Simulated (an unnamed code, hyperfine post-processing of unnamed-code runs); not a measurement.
# A contact shift by hand: 7Li in LiMnF3

A spin-polarised calculation (DFT, r2SCAN, plane-wave PAW, default files (PAW set soft_2), collinear spin, scalar-relativistic; the unnamed code) with all Mn moments parallel (S = 2.5 each) puts a spin density ρ↑ − ρ↓ of 0.009533 e/Å³, counted along the moments, at one Li nucleus (10 Mn through links of 86° (3), 118° (3) and 130 to 132° (6)). Take g = 2, spin-only moments and Θ = 0 K (a pure Curie law); γ/2π of 7Li is 16.5483 MHz/T.

**Task.** Find the contact field, the hyperfine constant and the contact shift at 298 K and 270 K, supposing that the crystal is a paramagnet with these local moments at both.

1. A spin density ρ_s carries a moment density μB ρ_s, and the contact field is B_c = (2μ₀/3) μB ρ_s. For 1 e/Å³ that is 7.769 T, so B_c = 0.07406 T.

2. With H = A S·I summed over the ions, A = γB_c/(2πS) = 16.5483 × 0.07406 / 2.5 = 0.490 MHz.

3. In a field B0 the paramagnet reaches only a fraction of saturation, M/M_sat = g μB (S + 1) B0 / [3 k_B (T − Θ)]. At 298 K this is 5.2595e-03 per tesla, or 4.94 % at 9.4 T.

4. The shift is that fraction of B_c over B0, so B0 drops out: δ = 0.07406 × 5.2595e-03 × 10⁶ = 390 ppm at 298 K.

5. At 270 K it scales by (298 − Θ)/(270 − Θ) = 1.104, to 430 ppm.

6. The sign says that the spin at the nucleus is parallel to the Mn moments, as where half-filled orbitals delocalise onto the site. Over this level and the 2 others of the session's ladder with the same moment and an open gap (any hybrids aside), the field runs from 0.0662 to 0.105 T. Orbital and pseudocontact parts are not included.

Wall times in the study that this comes from, which may hold more runs than are used here (unnamed code, LiMnF3, 10 atoms), all on 4 threads of Arm Neoverse N1, shared host:

| run | level | k-mesh | cutoff | runs | wall time |
| --- | --- | --- | --- | --- | --- |
| relaxation of atoms and fields at the nuclei | r2SCAN, spin-polarised | 5×5×5 | 500 eV | 1 | 67 s |
| SCF and fields at the nuclei | r2SCAN, spin-polarised | 6×6×6 | 500 eV | 2 | 57 to 71 s each |
| SCF and fields at the nuclei | r2SCAN+U, spin-polarised | 6×6×6 | 500 eV | 1 | 50 s |
| SCF and fields at the nuclei | PBEsol, spin-polarised | 6×6×6 | 420 eV | 1 | 21 s |
| SCF and fields at the nuclei (altered settings) | r2SCAN, spin-polarised | 6×6×6 | 500 eV | 1 | 54 s |

[Hosts, paths, dates, database ids (printed as entryN), source tags and the programs' standing remarks are cut or masked in the printed files.]
